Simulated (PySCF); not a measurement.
Gas-phase reaction: 2 GeH2Cl2 + Cl2 → 2 GeHCl3 + 2 H

Energies from PySCF, thermal terms from the rigid-rotor harmonic-oscillator model, ideal gas at 1 bar. † marks an energy on the PBE0/def2-TZVP geometry and frequencies; other levels use their own. 6-31G* has spherical d functions here. Open shells (unrestricted): H (multiplicity 2); the rest are closed-shell singlets. B3LYP is the form with VWN-RPA correlation. Ge: all electrons, no relativistic terms. The harmonic model lacks anharmonicity and excited electronic states, which grow with temperature; levels with a mode under 35 cm⁻¹ are left out.

ΔH° and ΔS° at 298 K: B3LYP/6-31G* 147 kJ, 64 J/K; BLYP/def2-TZVP† 165 kJ, 64 J/K; HF/6-31G* 24 kJ, 62 J/K.

**Question.** With the heat capacities included, give log10 K (1 bar) at 500, 600, 800, 1200, 1400 K from B3LYP/6-31G*, BLYP/def2-TZVP†, HF/6-31G*.

**Answer.** 
```json
[
 {"T (K)": "500", "B3LYP/6-31G*": "-11.8", "BLYP/def2-TZVP†": "-13.7", "HF/6-31G*": "0.9"},
 {"T (K)": "600", "B3LYP/6-31G*": "-9.1", "BLYP/def2-TZVP†": "-10.7", "HF/6-31G*": "1.5"},
 {"T (K)": "800", "B3LYP/6-31G*": "-5.7", "BLYP/def2-TZVP†": "-6.9", "HF/6-31G*": "2.2"},
 {"T (K)": "1200", "B3LYP/6-31G*": "-2.1", "BLYP/def2-TZVP†": "-2.9", "HF/6-31G*": "3.1"},
 {"T (K)": "1400", "B3LYP/6-31G*": "-1.1", "BLYP/def2-TZVP†": "-1.8", "HF/6-31G*": "3.4"}
]
```
